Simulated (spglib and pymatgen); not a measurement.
Input:

```
CELL_PARAMETERS angstrom
      7.45832     0.00000     0.00000
     -3.72916     6.45909     0.00000
      0.00000     0.00000     4.07490
ATOMIC_POSITIONS crystal
  Gd 0.33333 0.66667 0.25000
  Gd 0.66667 0.33333 0.75000
  Cl 0.39179 0.30222 0.25000
  Cl 0.60821 0.69778 0.75000
  Cl 0.08957 0.39179 0.75000
  Cl 0.91043 0.60821 0.25000
  Cl 0.69778 0.08957 0.25000
  Cl 0.30222 0.91043 0.75000
```

**Question.** Determine the space group and list the independent atoms.

**Answer.** Hexagonal, point group 6/m, Pearson symbol hP8; the primitive cell holds 8 atoms. Sites, in one of the equivalent choices of origin:

Space group P6₃/m (No. 176); a = b = 7.4583 Å, c = 4.0749 Å, α = β = 90.00°, γ = 120.00°

```csv
atom,site,symmetry,x,y,z
Gd,2c,-6..,0.3333,0.6667,0.2500
Cl,6h,m..,0.3918,0.3022,0.2500
```

Structure: Materials Project mp-23265, relaxed with DFT. (spglib and pymatgen; tolerance 0.01 Å.)
